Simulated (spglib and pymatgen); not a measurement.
```cif
data_Li2Pb6
_chemical_formula_sum 'Li2 Pb6'
_space_group_name_H-M_alt 'I4/mmm'
_space_group_IT_number 139
_space_group_name_Hall '-I 4 2'
_cell_length_a 4.78031
_cell_length_b 4.78031
_cell_length_c 9.78119
_cell_angle_alpha 90.000
_cell_angle_beta 90.000
_cell_angle_gamma 90.000
loop_
_atom_site_label
_atom_site_type_symbol
_atom_site_symmetry_multiplicity
_atom_site_Wyckoff_symbol
_atom_site_fract_x
_atom_site_fract_y
_atom_site_fract_z
_atom_site_occupancy
Li1 Li 2 a 0.00000 0.00000 0.00000 1
Pb1 Pb 4 d 0.00000 0.50000 0.25000 1
Pb2 Pb 2 b 0.00000 0.00000 0.50000 1
```

**Question.** Describe the stacking of atomic layers parallel to (101) and the surface mesh of an ideal cut.

**Answer.** Surface mesh 4.780 Å × 5.945 Å, angle 113.7°, area 26.02 Å². The stacking repeats (up to a lateral shift) every 4.295 Å. Layers (atoms within 0.1 Å grouped), per mesh:

```json
[
 {"layer": "1", "height (Å)": "0.00", "atoms": "Pb", "gap to next (Å)": "1.07"},
 {"layer": "2", "height (Å)": "1.07", "atoms": "Li", "gap to next (Å)": "1.07"},
 {"layer": "3", "height (Å)": "2.15", "atoms": "Pb", "gap to next (Å)": "1.07"},
 {"layer": "4", "height (Å)": "3.22", "atoms": "Pb", "gap to next (Å)": "1.07"}
]
```

Coordinates from mp-1185275 of the Materials Project (computed, not measured). Worked out with spglib and pymatgen to 0.01 Å.
